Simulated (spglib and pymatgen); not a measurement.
Ce$_{2}$BiO$_{2}$ in I4/mmm

Space group I4/mmm (No. 139); a = 4.019 Å, b = 4.019 Å, c = 13.297 Å, α = 90.00°, β = 90.00°, γ = 90.00°

| atom | site | symmetry | x | y | z |
|---|---|---|---|---|---|
| Ce | 4e | 4mm | 0.0000 | 0.0000 | 0.3402 |
| Bi | 2a | 4/mmm | 0.0000 | 0.0000 | 0.0000 |
| O | 4d | -4m2 | 0.0000 | 0.5000 | 0.2500 |

### Question
Expand the sites to the full conventional cell.

### Answer
10 atoms, in fractional coordinates:

```csv
atom,x,y,z
Ce,0.0000,0.0000,0.3402
Ce,0.0000,0.0000,0.6598
Ce,0.5000,0.5000,0.1598
Ce,0.5000,0.5000,0.8402
Bi,0.0000,0.0000,0.0000
Bi,0.5000,0.5000,0.5000
O,0.0000,0.5000,0.2500
O,0.0000,0.5000,0.7500
O,0.5000,0.0000,0.2500
O,0.5000,0.0000,0.7500
```

Coordinates from mp-23003 of the Materials Project (computed, not measured). (spglib and pymatgen; tolerance 0.01 Å.)
